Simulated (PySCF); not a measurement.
Gas-phase reaction: 3 ZrI₄ + 2 O₃ → 3 ZrO₂ + 6 I₂

Method: PySCF energies plus ideal-gas RRHO corrections (1 bar). † marks an energy on the PBE0/def2-TZVP geometry and frequencies; other levels use their own. MP2 and CCSD(T) freeze the core. All species are closed-shell singlets. B3LYP is the form with VWN-RPA correlation. I, Zr: scalar-relativistic def2 core potential, no spin-orbit coupling. MP2 isn't extrapolated to the basis-set limit. CCSD(T) isn't extrapolated to the basis-set limit. Strong static correlation: O₃. Warning, large T1 diagnostic: O₃, ZrO₂ (CCSD(T)/def2-SVP†).

| level | ΔH°(298 K), kJ |
|---|---|
| B3LYP/def2-TZVP† | 213 |
| BLYP/def2-TZVP† | 172 |
| CCSD(T)/def2-SVP† | [?] |
| HF/def2-TZVP† | 287 |
| MP2/def2-TZVPP† | 476 |
| PBE/def2-SVP | 386 |
| PBE/def2-TZVP† | [?] |
| PBE0/def2-SVP† | 397 |
| PBE0/def2-TZVP | [?] |
| r2SCAN/def2-TZVP† | 397 |
| LDA/def2-TZVP† | [?] |

### Question
Some entries are withheld; supply them.

### Answer

- CCSD(T)/def2-SVP†, ΔH°(298 K), kJ: 467
- PBE/def2-TZVP†, ΔH°(298 K), kJ: 311
- PBE0/def2-TZVP, ΔH°(298 K), kJ: 334
- LDA/def2-TZVP†, ΔH°(298 K), kJ: 482
